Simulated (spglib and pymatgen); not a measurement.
A powder of Sb3Au is tetragonal.

Simulated powder pattern, Cu Kα, λ = 1.54184 Å (kinematic, ideal powder, no thermal factors, no anomalous dispersion; the 18 strongest lines at most, above 1 %, up to 2θ = 90°):

| 2θ (°) | I/Imax (%) |
|---|---|
| 7.48 | 32 |
| 15.00 | 4.7 |
| 29.15 | 100 |
| 30.14 | 6.4 |
| 30.26 | 41 |
| 38.08 | 3.5 |
| 41.70 | 38 |
| 42.52 | 65 |
| 48.67 | 7.0 |
| 52.38 | 35 |
| 57.74 | 4.3 |
| 60.44 | 13 |
| 62.93 | 3.8 |
| 68.49 | 17 |
| 69.08 | 15 |
| 70.83 | 11 |
| 76.68 | 23 |
| 78.36 | 8.1 |

Problem. What lattice and cell parameters give these lines?

Solution. Centring P, a = b = 3.0632 Å, c = 11.8151 Å, α = β = γ = 90.00°. Lines: 7.48° (001), 15.00° (002), 29.15° (100), 30.14° (101), 30.26° (004), 38.08° (005), 41.70° (110), 42.52° (104), 48.67° (105), 52.38° (114), 57.74° (115), 60.44° (200), 62.93° (008), 68.49° (210), 69.08° (204), 70.83° (108), 76.68° (214), 78.36° (118). The structure behind the pattern has space group P4/mmm (No. 123); the lines alone need not fix it.

The structure is the DFT-relaxed one (GGA, GGA+U or r2SCAN) of Materials Project entry mp-1219474. By spglib and pymatgen, symprec 0.01 Å.
